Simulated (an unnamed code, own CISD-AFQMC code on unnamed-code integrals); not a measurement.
H2AlFGe, SMILES `[F][Ge][AlH2]` (excited triplet) (charge 0, multiplicity 3). This triplet is an excited state, 0.42 eV above the relaxed singlet at the level frozen-core CCSD(T)/cc-pVTZ // B3LYP-D3(BJ)/def2-TZVP (unnamed code).

Cartesian coordinates (Å):
```xyz
5

F      2.5329     0.6937    -0.1351
Ge     1.5061    -0.7040     0.2266
Al    -0.9083    -0.0829     0.0029
H     -1.2728     1.3919    -0.4094
H     -1.8579    -1.2987     0.3150
```
Charge 0, spin multiplicity 3.

Frozen-core correlation energies in cc-pVDZ at a geometry from B3LYP-D3(BJ)/def2-TZVP, on an HF energy of -2417.84572 Ha (<S^2> = 2.02). Wave-function levels are from the unnamed code, the walk from an own CISD-AFQMC code on the unnamed code integrals (time step 0.005/Ha, trial state from CCSD amplitudes, largest double 0.05).

| level | correlation energy (mHa) |
|---|---|
| MP2 | -328.6 |
| CCSD | -359.4 |
| CCSD(T) | -368.2 |

What correlation energy does phaseless AFQMC give, and where does it lie among these levels?

-369.4 ± 0.3 mHa (one standard error). AFQMC minus each level: MP2 -40.9 mHa, CCSD -10.0 mHa, CCSD(T) -1.3 mHa.
